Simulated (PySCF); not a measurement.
(2R)-2-fluorobutan-1-ol (C4H9FO), SMILES [C@H](F)(CO)CC.

The structure is a stationary point at ωB97X-D3(BJ)/def2-SVP. Other conformers were not sampled.

Two levels are set side by side: TDDFT-PBE/def2-SVPD (PySCF) and TDDFT-B3LYP/def2-SVPD (PySCF). Vertical, same geometry. The lowest singlet is HOMO→LUMO 100 % with PBE and HOMO→LUMO 98 % with the other functional; states are paired by order. Differences are taken from unrounded values.

```
quantity                              TDDFT-PBE
------------------------------------  ---------
lowest singlet excitation (eV)             6.22
lowest triplet excitation (TDA) (eV)       5.97
```

Q: These are the TDDFT-PBE values. What does TDDFT-B3LYP give? (Estimate from the structure and the level; the computed values follow.)

A: 
```csv
quantity,TDDFT-B3LYP,TDDFT-PBE minus TDDFT-B3LYP
lowest singlet excitation (eV),6.79,-0.57
lowest triplet excitation (TDA) (eV),6.50,-0.53
```

A lower first singlet is the usual sign of a functional without exact exchange. Differences between two approximate levels are no errors against the true value.

Rough cost on one machine, each run with all the roots and properties that it gave: TDDFT-B3LYP against TDDFT-PBE about 4 times.
